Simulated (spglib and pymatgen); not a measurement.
```yaml
crystal:
  lattice:
    - [5.47987, 0.00000, 0.00000]
    - [0.00000, 5.79969, 0.00000]
    - [-5.47289, 0.00000, 7.86090]
  atoms:
    - { symbol: Nd, position: [0.23217, 0.43220, 0.25097] }
    - { symbol: Nd, position: [0.76783, 0.56780, 0.74903] }
    - { symbol: Nd, position: [0.76783, 0.93220, 0.24903] }
    - { symbol: Nd, position: [0.23217, 0.06780, 0.75097] }
    - { symbol: Ni, position: [0.50000, 0.00000, 0.50000] }
    - { symbol: Ni, position: [0.50000, 0.50000, 0.00000] }
    - { symbol: Pt, position: [0.00000, 0.00000, 0.00000] }
    - { symbol: Pt, position: [0.00000, 0.50000, 0.50000] }
    - { symbol: O, position: [0.35376, 0.03300, 0.24931] }
    - { symbol: O, position: [0.64624, 0.96700, 0.75069] }
    - { symbol: O, position: [0.64624, 0.53300, 0.25069] }
    - { symbol: O, position: [0.35376, 0.46700, 0.74931] }
    - { symbol: O, position: [0.86237, 0.70301, 0.05400] }
    - { symbol: O, position: [0.13763, 0.29699, 0.94600] }
    - { symbol: O, position: [0.13763, 0.20301, 0.44600] }
    - { symbol: O, position: [0.86237, 0.79699, 0.55400] }
    - { symbol: O, position: [0.74927, 0.19767, 0.05245] }
    - { symbol: O, position: [0.25073, 0.80233, 0.94755] }
    - { symbol: O, position: [0.25073, 0.69767, 0.44755] }
    - { symbol: O, position: [0.74927, 0.30233, 0.55245] }
```

### Question
Convert this structure to an XYZ file.

### Answer

```xyz
20
Lattice="5.4799 0.0000 0.0000 0.0000 5.7997 0.0000 -5.4729 0.0000 7.8609" Properties=species:S:1:pos:R:3 pbc="T T T"
Nd    -0.1013     2.5066     1.9729
Nd     0.1082     3.2931     5.8880
Nd     2.8447     5.4065     1.9576
Nd    -2.8377     0.3932     5.9033
Ni     0.0035     0.0000     3.9304
Ni     2.7399     2.8998     0.0000
Pt     0.0000     0.0000     0.0000
Pt    -2.7364     2.8998     3.9304
O      0.5741     0.1914     1.9598
O     -0.5671     5.6083     5.9011
O      2.1693     3.0912     1.9706
O     -2.1623     2.7085     5.8903
O      4.4301     4.0772     0.4245
O     -4.4232     1.7224     7.4364
O     -1.6867     1.1774     3.5060
O      1.6937     4.6223     4.3549
O      3.8188     1.1464     0.4123
O     -3.8119     4.6533     7.4486
O     -1.0754     4.0463     3.5181
O      1.0824     1.7534     4.3428
```

The structure is the DFT-relaxed one (GGA, GGA+U or r2SCAN) of Materials Project entry mp-1209936. Worked out with spglib and pymatgen to 0.01 Å.
